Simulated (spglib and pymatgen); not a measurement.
```yaml
crystal:
  lattice:
    - [8.62217, 0.00000, 0.00000]
    - [-4.31108, 7.46702, 0.00000]
    - [0.00000, 0.00000, 6.05886]
  atoms:
    - { symbol: Zr, position: [0.33333, 0.66667, 0.50000] }
    - { symbol: Zr, position: [0.66667, 0.33333, 0.50000] }
    - { symbol: Zr, position: [0.66667, 0.33333, 0.00000] }
    - { symbol: Zr, position: [0.33333, 0.66667, 0.00000] }
    - { symbol: Zr, position: [0.73710, 0.00000, 0.25000] }
    - { symbol: Zr, position: [0.26290, 0.00000, 0.75000] }
    - { symbol: Zr, position: [0.73710, 0.73710, 0.75000] }
    - { symbol: Zr, position: [0.26290, 0.26290, 0.25000] }
    - { symbol: Zr, position: [0.00000, 0.73710, 0.25000] }
    - { symbol: Zr, position: [0.00000, 0.26290, 0.75000] }
    - { symbol: Sn, position: [0.39601, 0.00000, 0.25000] }
    - { symbol: Sn, position: [0.60399, 0.00000, 0.75000] }
    - { symbol: Sn, position: [0.39601, 0.39601, 0.75000] }
    - { symbol: Sn, position: [0.60399, 0.60399, 0.25000] }
    - { symbol: Sn, position: [0.00000, 0.39601, 0.25000] }
    - { symbol: Sn, position: [0.00000, 0.60399, 0.75000] }
    - { symbol: Se, position: [0.00000, 0.00000, 0.50000] }
    - { symbol: Se, position: [0.00000, 0.00000, 0.00000] }
```

Question: Give the reciprocal lattice vectors (with 2π) and the volume of the Brillouin zone.

Answer: rows in 1/Å:
```
0.7287  0.4207  0.0000
0.0000  0.8415  0.0000
0.0000  0.0000  1.0370
```

Zone volume 0.6359 Å⁻³.

Question: How many irreducible k-points remain of a Γ-centred 4×4×4 mesh, with time reversal?

Answer: 12 of 64.

The structure is the DFT-relaxed one (GGA, GGA+U or r2SCAN) of Materials Project entry mp-1190294. By spglib and pymatgen, symprec 0.01 Å.
